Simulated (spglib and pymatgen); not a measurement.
Space group Immm (No. 71); a = 4.9082 Å, b = 8.4622 Å, c = 8.4871 Å, α = β = γ = 90.00°

```
atom  site  symmetry       x       y       z
----  ----  --------  ------  ------  ------
Hf      2a       mmm  0.0000  0.0000  0.0000
Al      4i       mm2  0.0000  0.0000  0.3439
Al      4g       m2m  0.0000  0.3356  0.0000
Al      4j       mm2  0.5000  0.0000  0.1852
Fe      8k        -1  0.2500  0.2500  0.2500
Fe      4h       m2m  0.5000  0.2390  0.0000
```

Task: What layers does a cut along (110) meet, and what is the surface unit cell?

Result: Surface mesh 6.476 Å × 6.476 Å, angle 98.1°, area 41.51 Å². The stacking repeats (up to a lateral shift) every 4.246 Å. Layers (atoms within 0.1 Å grouped), per mesh:

| layer | height (Å) | atoms | gap to next (Å) |
|---|---|---|---|
| 1 | 0.00 | Al2 Fe2 Hf | 1.11 |
| 2 | 1.11 | Fe | 0.32 |
| 3 | 1.42 | Al | 0.70 |
| 4 | 2.12 | Fe2 Al2 | 0.70 |
| 5 | 2.82 | Al | 0.32 |
| 6 | 3.14 | Fe | 1.11 |

Structure: Materials Project mp-1224395, relaxed with DFT. (spglib and pymatgen; tolerance 0.01 Å.)
